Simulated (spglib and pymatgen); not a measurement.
```cif
data_K3Lu3O6
_chemical_formula_sum 'K3 Lu3 O6'
_space_group_name_H-M_alt 'R-3m :H'
_space_group_IT_number 166
_space_group_name_Hall '-R 3 2"'
_cell_length_a 3.34749
_cell_length_b 3.34749
_cell_length_c 18.48316
_cell_angle_alpha 90.000
_cell_angle_beta 90.000
_cell_angle_gamma 120.000
loop_
_atom_site_label
_atom_site_type_symbol
_atom_site_symmetry_multiplicity
_atom_site_Wyckoff_symbol
_atom_site_fract_x
_atom_site_fract_y
_atom_site_fract_z
_atom_site_occupancy
K1 K 3 a 0.00000 0.00000 0.00000 1
Lu1 Lu 3 b 0.00000 0.00000 0.50000 1
O1 O 6 c 0.00000 0.00000 0.22733 1
```

Problem. How many optical modes are there at Γ, of which symmetry, and which show in IR and Raman spectra?

Solution. Point group -3m, 4 atoms in the primitive cell, 12 modes. Γ = A1g + Eg + 3A2u + 3Eu. Acoustic: A2u + Eu. IR active: 2A2u + 2Eu. Raman active: A1g + Eg. Silent: none. (Labels as in phonopy's character tables, standard setting.)

Problem. State what symmetry allows for the dielectric, piezoelectric and elastic tensors.

Solution. 
| Property | Result |
|---|---|
| Point group | -3m |
| Centre of inversion | yes |
| Chiral (Sohncke) group | no |
| Spontaneous polarisation | forbidden |
| Dielectric tensor | 2 independent; non-zero ε11, ε22, ε33 |
| Piezoelectric tensor | all zero |
| Elastic tensor | 6 independent; non-zero C11, C12, C13, C14, C22, C23, C24, C33, C44, C55, C56, C66 |

(Cartesian frame: a along x, b in the xy plane; Voigt indices.)

The structure is the DFT-relaxed one (GGA, GGA+U or r2SCAN) of Materials Project entry mp-1178135. (spglib and pymatgen; tolerance 0.01 Å.)
